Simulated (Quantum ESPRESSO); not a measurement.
# How far to go with the plane-wave cutoff: BaF₂ (I4mm, 3 atoms in the cell)

```xyz
3
Lattice="0.0000 3.0907 3.0907 3.0907 0.0000 3.0907 3.0907 3.0907 0.0000" Properties=species:S:1:pos:R:3 pbc="T T T"
Ba     0.0000     0.0000     0.0500
F      1.5454     1.5454     1.5454
F      4.6361     4.6361     4.6361
```

Method: PBE, PSlibrary PAW (PBE) pseudopotentials (plane waves; Quantum ESPRESSO 7.5).

Base settings: ecutwfc = 55 Ry; ecutrho = 330 Ry; occupations = smearing; smearing = fd; degauss = 0.000734986 Ry; potentials = {Ba: Ba.pbe-spn-kjpaw_psl.1.0.0.UPF, F: F.pbe-n-kjpaw_psl.1.0.0.UPF}; K_POINTS = automatic 3 3 3 0 0 0; conv_thr = 1e-10 Ry; mixing_beta = 0.3.

Moved along: ecutrho.

The second cell is the first with its lattice scaled by 0.98.

The mesh stays at the base's, so the ladder's end is converged at best in this setting alone.

Only quantities that move along the ladder and can be compared are tabulated.

The count of work is k-points × plane waves × bands × iterations; it is no time. Core times come from one kind of shared machine, to one figure; runs under 30 s give none.

The starting cell has typed, rounded lattice constants, without a prior relaxation at this level. Its lattice was rescaled by up to half a per cent. One atom was moved a little off its site on purpose.

| ecutwfc | free energy less the last step's (meV/atom) | energy of the compressed cell less the first (meV/atom) | pressure (GPa) | largest difference of a force vector from the last step's (eV/Å) | gap on the mesh (eV) | count of work / last | core time / last (rough) |
|---|---|---|---|---|---|---|---|
| 19 Ry | 7390.61 | 56.37 | -164.81 | 0.026 | 6.380 | 0.11 | 0.3 |
| 22 Ry | 3670.66 | 173.26 | -100.39 | 0.029 | 6.865 | 0.076 | – |
| 28 Ry | 870.23 | -15.43 | -32.76 | 0.001 | 6.917 | 0.088 | – |
| 30 Ry | 487.44 | 52.10 | -19.93 | 0.002 | 6.865 | 0.11 | 0.4 |
| 33 Ry | 210.69 | 28.40 | -8.84 | 0.000 | 6.903 | 0.11 | – |
| 44 Ry | 23.07 | 33.03 | 2.32 | 0.000 | 6.901 | 0.16 | 0.3 |
| 50 Ry | 21.66 | 32.94 | 2.30 | 0.000 | 6.900 | 0.20 | 0.4 |
| 55 Ry | 17.33 | 32.88 | 2.11 | 0.000 | 6.900 | 0.25 | 0.3 |
| 61 Ry | 10.54 | 32.93 | 2.08 | 0.000 | 6.903 | 0.24 | 0.3 |
| 66 Ry | 5.93 | 32.94 | 2.17 | 0.000 | 6.905 | 0.32 | 0.4 |
| 74 Ry | 2.34 | 32.91 | 2.34 | 0.000 | 6.905 | 0.48 | 0.4 |
| 96 Ry | 1.34 | 32.85 | 2.39 | 0.000 | 6.905 | 0.55 | 0.5 |
| 132 Ry | 0.00 | 32.83 | 2.42 | 0.000 | 6.905 | 1.0 | 1 |

Coarsest ecutwfc that holds the pressure within 0.5 GPa of the last step, with all finer ones: 44 Ry, at 0.16 of the last step's count of work and about 0.3 of the last step's time; the step before is off by 11 GPa.

Coarsest ecutwfc that holds the energy of the compressed cell less the first within 0.5 meV/atom of the last step, with all finer ones: 44 Ry, at 0.16 of the last step's count of work and about 0.3 of the last step's time; the step before is off by 4.4 meV/atom.

Coarsest ecutwfc that holds the gap on the mesh within 0.02 eV of the last step, with all finer ones: 33 Ry, at 0.11 of the last step's count of work; the step before is off by 0.041 eV.

At the lowest cutoff the pressure lies 167 GPa under the last step's, the usual sign of Pulay stress in an incomplete plane-wave basis.
